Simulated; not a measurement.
Consider the reaction energy. Reaction: 1/2 PbO2 (rutile) + 1/2 Pb (fcc) + 1/2 O2 (gas) + SO2 (gas) → PbSO4 (Pnma). The sign is products less reactants.

PbSO4 (Pnma), 24 atoms in the cell; this is a cell whose start was taken from, or built on, an entry of a structure database, and that this text hasn't matched to a measured one, k-point mesh 6×5×4 on the run's own vectors.
```
CELL_PARAMETERS angstrom
      0.00000     5.46551     0.00000
      0.00000     0.00000     7.05922
      8.57292     0.00000     0.00000
ATOMIC_POSITIONS crystal
  Pb 0.25000 0.16467 0.18228
  Pb 0.75000 0.83533 0.81772
  Pb 0.75000 0.66467 0.31772
  Pb 0.25000 0.33533 0.68228
  S  0.75000 0.18435 0.43558
  S  0.25000 0.81565 0.56442
  S  0.25000 0.68435 0.06442
  S  0.75000 0.31565 0.93558
  O  0.75000 0.09391 0.59048
  O  0.25000 0.90609 0.40952
  O  0.25000 0.59391 0.90952
  O  0.75000 0.40609 0.09048
  O  0.75000 0.04502 0.30438
  O  0.25000 0.95498 0.69562
  O  0.25000 0.54502 0.19562
  O  0.75000 0.45498 0.80438
  O  0.97321 0.30965 0.41939
  O  0.47321 0.69035 0.58061
  O  0.02679 0.80965 0.08061
  O  0.52679 0.19035 0.91939
  O  0.02679 0.69035 0.58061
  O  0.52679 0.30965 0.41939
  O  0.97321 0.19035 0.91939
  O  0.47321 0.80965 0.08061
```

PbO2 (rutile, P4₂/mnm), 6 atoms in the cell; metallic (partly filled levels) with PBE, k-point mesh 10×8×8 on the run's own vectors.
```yaml
crystal:
  lattice:
    - [0.00000, 0.00000, 3.44119]
    - [5.02935, 0.00000, 0.00000]
    - [0.00000, 5.02935, 0.00000]
  atoms:
    - { symbol: Pb, position: [0.00000, 0.00000, 0.00000] }
    - { symbol: Pb, position: [0.50000, 0.50000, 0.50000] }
    - { symbol: O, position: [0.00000, 0.30748, 0.30748] }
    - { symbol: O, position: [0.00000, 0.69252, 0.69252] }
    - { symbol: O, position: [0.50000, 0.19252, 0.80748] }
    - { symbol: O, position: [0.50000, 0.80748, 0.19252] }
```

Pb (fcc, Fm-3m), 1 atom in the cell, k-point mesh 20×20×20 on the run's own vectors. Conventional cell: a = 4.959 Å, b = 4.959 Å, c = 4.959 Å, α = 90.00°, β = 90.00°, γ = 90.00°.

An isolated O2 molecule (triplet) in a box of 11 × 11 × 13 Å.

An isolated SO2 molecule (singlet) in a box of 11 × 14 × 13 Å.

Plane-wave PAW calculations with the program, its default PAW set, cutoff 500 eV. The structures are at rest with PBE+D3(BJ); other levels are single points on them. Neutral cells; Fermi-Dirac smearing of at most 0.10 eV in the solids, energies taken to zero width. The lattices are those relaxed with PBE+D3(BJ), so at other levels the solids can be strained, which adds to the spread. Larger cells are relaxed from a start prepared with the learned potential CHGNet, on a coarser mesh till forces fall under 0.03 eV/Å, which some starts already meet. A dispersion term (D3(BJ), or D4 for r2SCAN) was computed beside these levels and is taken off wherever the name lacks it. The PAW files were made for PBE and serve at the other functionals too. Space groups of crystals are read within 0.01 Å. Static lattices, no vibrational contributions. No structure search was made; lower ones may exist. Spin-orbit coupling is left out.

Task: Estimate the value that r2SCAN+D4 returns for this input.

Result: -5.54 eV, for 1/2 PbO2 (rutile) + 1/2 Pb (fcc) + 1/2 O2 (gas) + SO2 (gas) → PbSO4 (Pnma).

Task: List the value at the remaining levels and say how far they part.

Result: 
```json
[
 {"Level": "r2SCAN", "value (eV)": "-5.23", "less r2SCAN+D4": "0.31"}
]
```

The levels shown span 0.31 eV, from r2SCAN+D4 (-5.54) to r2SCAN (-5.23).
